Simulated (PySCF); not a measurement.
Gas-phase reaction: 2 NH2 → N2 + 4 H

Method: PySCF energies plus ideal-gas RRHO corrections (1 bar). The comparison is the NASA 1993 polynomial table, which mixes measured and estimated data. † marks an energy on the PBE0/def2-TZVP geometry and frequencies; other levels use their own. 6-31G* has spherical d functions here. Open shells (unrestricted): NH2 (multiplicity 2), H (multiplicity 2); the rest are closed-shell singlets. The table's entry may be an old estimate for NH2 (not checked at source).

HF/6-31G* gives ΔH°(298 K) = 389.9 kJ.

**Question.** What does LDA/def2-TZVP† give, and where does the table lie?

**Answer.** LDA/def2-TZVP†: 532.5 kJ. Table: 493.7 kJ.
